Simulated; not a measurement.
The program is run on CsGeF3 (Pnma, 20 atoms in the cell), and the run fails. The aim is a self-consistent single point with DFT, LDA (PW92), plane waves, default PAW files made with PBE.

Cell that was meant: a = 6.1273 Å, b = 8.6456 Å, c = 6.1068 Å, α = 90.00°, β = 90.00°, γ = 90.00°.

Part of the input:

Input for the program:
```yaml
    - { symbol: F, position: [0.212000, 0.037000, 0.713000] }
    - { symbol: F, position: [0.288000, 0.963000, 0.213000] }
    - { symbol: F, position: [0.788000, 0.537000, 0.287000] }
basis:
  ecutwfc: 65.0
kpoints:
  mp_grid: { grid: [3, 2, 3] }
hamiltonian:
  xc: lda
  pseudopotentials: { kind: paw }
scf:
  occupations: { method: cold, width: 0.136 }
output:
  forces: true
  eigenvalues: true
```

Output, abridged:

```
SCF iter   1: F=—  HF=-46211.722458 eV  |F-HF|=—  |Δ(HF+E_count)|=         —  Δρ=1.51e0  dr2=4.76e3  ethr=1.77e-3  ⟨swp⟩=1.0  Hψ=3065  notcnv=0
all-band conjugate gradients solve this SCF's bands
preconditioner: auto → LDOS
SCF iter   2: F=—  HF=-43278.752959 eV  |F-HF|=—  |Δ(HF+E_count)|=    2.93e3  S|Δr|=    0.00e0  Δρ=1.95e-1  dr2=1.41e2  ethr=1.77e-3  ⟨swp⟩=9.2  Hψ=5766  notcnv=0  defer=85
   [... lines left out ...]
SCF iter   8: F=—  HF=-43211.932052 eV  |F-HF|=—  |Δ(HF+E_count)|=   3.97e-5  S|Δr|=    0.00e0  Δρ=2.11e-5  dr2=2.19e-6  ethr=2.20e-8  ⟨swp⟩=2.2  Hψ=1252  notcnv=0  defer=83
SCF iter   9: F=—  HF=-43211.932052 eV  |F-HF|=—  |Δ(HF+E_count)|=   6.42e-7  S|Δr|=    0.00e0  Δρ=4.84e-6  dr2=1.56e-7  ethr=1.25e-9  ⟨swp⟩=2.1  Hψ=1308  notcnv=0  defer=83
SCF iter  10: F=-43211.932052 eV  HF=-43211.932052 eV  |F-HF|=4.60e-9  |Δ(HF+E_count)|=   4.07e-8  S|Δr|=    0.00e0  Δρ=1.00e-6  dr2=6.20e-9  ethr=5.68e-11  ⟨swp⟩=12.9  Hψ=3827  notcnv=0
Error: refused after 10 iterations: one_centre_occupation = 2.25e0 (threshold 2.00e0); read on the Ge atom at site 7 (counted from 0), in its partial waves of l = 0. The loop had accepted its state. The figure is how many electrons the atom's PAW partial-wave expansion lays in one spin orbital inside its sphere. Of a state that the partial waves describe, at an atom whose sphere does not reach far into another's, it is at most what a level can hold: about one, and more with the corrected tetrahedra; the threshold leaves room over one. Most likely the run has filled a ghost state, a level that the dataset's projectors bind and the atom lacks (a dataset that is sound under one [...]
```

What is wrong, and how is it fixed?

The fault is a basis or grid far too coarse for these potentials. Far below the cutoff that the potentials were made for, the basis cannot represent the orbitals near the nuclei, and energies, forces and above all the stress go wrong. To fix it, restore the cutoff that the potentials need and check convergence. The run ended without a result after 10 iterations.

An input that runs soundly differs in these lines (not the only fix; some lines may just follow from the change or write a value another way):
```diff
-basis:
-  ecutwfc: 65.0
-  occupations: { method: cold, width: 0.136 }
+  occupations: { method: cold, width: 0.01 Ry }
```

With that input, the run converged in 8 iterations: free energy E − TS (on the zero of these files) -48419.8787 eV; top of the valence band (on the code's own zero) 7.53 eV; gap on the k-point mesh 1.81 eV; pressure 4.77 GPa; largest force (vector length) 0.788 eV/Å (DFT, LDA (PW92), plane waves, default PAW files made with PBE).

On the sound input: the starting cell was generated: these elements placed on a structure prototype, without a prior relaxation; it need not be a known phase or ordering of this composition. Its lattice was rescaled by a random factor within 2.5 % of one. With a pressure of about 5 GPa the cell is away from its equilibrium volume at this level. The program's pressure includes its estimate of the finite-basis (Pulay) stress. Without the estimate this run gives 4.14 GPa.
